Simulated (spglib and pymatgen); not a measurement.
A powder of Ba(BIr)2 is tetragonal.

Simulated powder pattern, Cu Kα, λ = 1.54184 Å (kinematic, ideal powder, no thermal factors, no anomalous dispersion; the 18 strongest lines at most, above 1 %, up to 2θ = 90°):

```
2θ (°)  I/Imax (%)
------  ----------
15.38           51
23.84           17
31.05           37
32.09           14
32.54           11
35.77          100
45.25           14
46.02           27
48.80           12
56.55           28
58.34           27
64.73          4.5
67.11          9.0
69.32          4.2
75.78           12
78.44           22
83.03          9.4
84.67          4.9
```

What lattice and cell parameters give these lines?

Centring I, a = 3.9448 Å, b = 3.9448 Å, c = 11.5211 Å, α = 90.00°, β = 90.00°, γ = 90.00°. Lines: 15.38° (002), 23.84° (101), 31.05° (004), 32.09° (110), 32.54° (103), 35.77° (112), 45.25° (114), 46.02° (200), 48.80° (202), 56.55° (204), 58.34° (116), 64.73° (008), 67.11° (220), 69.32° (222), 75.78° (224), 78.44° (312), 83.03° (208), 84.67° (314). The structure behind the pattern has space group I4/mmm (No. 139); the lines alone need not fix it.

Coordinates from mp-12073 of the Materials Project (computed, not measured). (spglib and pymatgen; tolerance 0.01 Å.)
